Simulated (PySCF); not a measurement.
Gas-phase reaction: 3 BH₂Cl → 2 BH + 2 H₂ + BCl₃

Energies from PySCF (xtb for GFN2), thermal terms from the rigid-rotor harmonic-oscillator model, ideal gas at 1 bar. † marks an energy on the PBE0/def2-TZVP geometry and frequencies; other levels use their own. MP2 and CCSD(T) freeze the core. All species are closed-shell singlets. BH₂Cl: computed as isolated molecules; such fragments, hydroxides, amides, oligomers or adducts are transient or little studied in the gas. MP2 isn't extrapolated to the basis-set limit; its ΔH°(298 K) is 767.1 kJ in def2-SVP and 754.4 kJ in def2-TZVPP. CCSD(T) isn't extrapolated to the basis-set limit; its ΔH°(298 K) is 714.3 kJ in def2-SVP and 705.4 kJ in def2-TZVPP. The harmonic model lacks anharmonicity and excited electronic states, which grow with temperature; levels with a mode under 35 cm⁻¹ are left out.

| level | ΔE electronic, kJ | ΔH°(298 K), kJ | ΔS°(298 K), J/K | ΔG°(800 K), kJ |
|---|---|---|---|---|
| BLYP/def2-TZVP† | 787 | 740 | 191 | 575 |
| CCSD(T)/def2-TZVPP† | 753 | 705 | 191 | 540 |
| GFN2-xTB | 1101 | 1053 | 196 | 884 |
| MP2/def2-SVP† | 815 | 767 | 191 | 602 |
| PBE/def2-TZVP† | 822 | 774 | 191 | 609 |
| PBE0/def2-QZVP† | 835 | 787 | 191 | 622 |
| PBE0/def2-SVP† | 848 | 800 | 191 | 635 |
ΔH° is lowest at CCSD(T)/def2-TZVPP† and highest at GFN2-xTB. No reference value is set beside these.
